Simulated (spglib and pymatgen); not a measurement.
Space group I4/mmm (No. 139); a = b = 5.679 Å, c = 18.122 Å, α = β = γ = 90.00°

| atom | site | symmetry | x | y | z |
|---|---|---|---|---|---|
| Cs | 4e | 4mm | 0.0000 | 0.0000 | 0.3578 |
| Ca | 2a | 4/mmm | 0.0000 | 0.0000 | 0.0000 |
| Br | 4e | 4mm | 0.0000 | 0.0000 | 0.1597 |
| Br | 4c | mmm. | 0.0000 | 0.5000 | 0.0000 |

Task: List the spots of the zero-order Laue zone for the beam along [111].

Result: one of each Friedel pair, out to 0.69 1/Å (kinematic intensities, thin crystal, no double diffraction; above 0.5 % of the strongest):

```csv
hkl,g (1/Å),d (Å),I (%)
1 -1 0,0.249,4.016,72
1 1 -2,0.272,3.671,26
2 0 -2,0.369,2.710,4.5
0 2 -2,0.369,2.710,4.5
2 1 -3,0.427,2.341,5.1
1 2 -3,0.427,2.341,5.1
2 -2 0,0.498,2.008,100
2 2 -4,0.545,1.836,2.4
3 0 -3,0.554,1.806,3.0
0 3 -3,0.554,1.806,3.0
3 -1 -2,0.568,1.762,9.5
1 -3 2,0.568,1.762,9.5
3 1 -4,0.599,1.669,32
1 3 -4,0.599,1.669,32
3 2 -5,0.692,1.445,3.5
2 3 -5,0.692,1.445,3.5
```

Coordinates from mp-1025267 of the Materials Project (computed, not measured). By spglib and pymatgen, symprec 0.01 Å.
